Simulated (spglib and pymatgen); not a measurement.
Space group Cmcm (No. 63); a = 3.065 Å, b = 9.939 Å, c = 7.832 Å, α = β = γ = 90.00°

```tsv
atom	site	symmetry	x	y	z
V	4c	m2m	0.0000	0.0418	0.2500
V	8f	m..	0.0000	0.3698	0.0484
Ge	4c	m2m	0.0000	0.7441	0.2500
C	4a	2/m..	0.0000	0.0000	0.0000
```

In the conventional cell, repeated periodically, the V atom at (0.0000, 0.0418, 0.2500) of the first cell is replaced by Sc; no atom relaxes.

Question: Which space group has the crystal after this change?

Answer: Orthorhombic, point group mm2 (order 4, from 8), Pearson symbol oP20. (No energy is implied.) Sites in one of the equivalent settings:

Space group Pmm2 (No. 25); a = 3.065 Å, b = 7.832 Å, c = 9.939 Å, α = 90.00°, β = 90.00°, γ = 90.00°

```
atom  site  symmetry       x       y       z
----  ----  --------  ------  ------  ------
Sc      1b       mm2  0.0000  0.5000  0.9582
V       1c       mm2  0.5000  0.0000  0.5418
V       2g       m..  0.0000  0.2984  0.6302
V       2h       m..  0.5000  0.2016  0.8698
Ge      1d       mm2  0.5000  0.5000  0.7559
Ge      1a       mm2  0.0000  0.0000  0.7441
C       2g       m..  0.0000  0.2500  0.0000
V       1d       mm2  0.5000  0.5000  0.4582
V       1a       mm2  0.0000  0.0000  0.0418
V       2h       m..  0.5000  0.2984  0.1302
V       2g       m..  0.0000  0.2016  0.3698
Ge      1b       mm2  0.0000  0.5000  0.2559
Ge      1c       mm2  0.5000  0.0000  0.2441
C       2h       m..  0.5000  0.2500  0.5000
```

Structure: Materials Project mp-1079313, relaxed with DFT. Analysis: spglib and pymatgen, 0.01 Å.
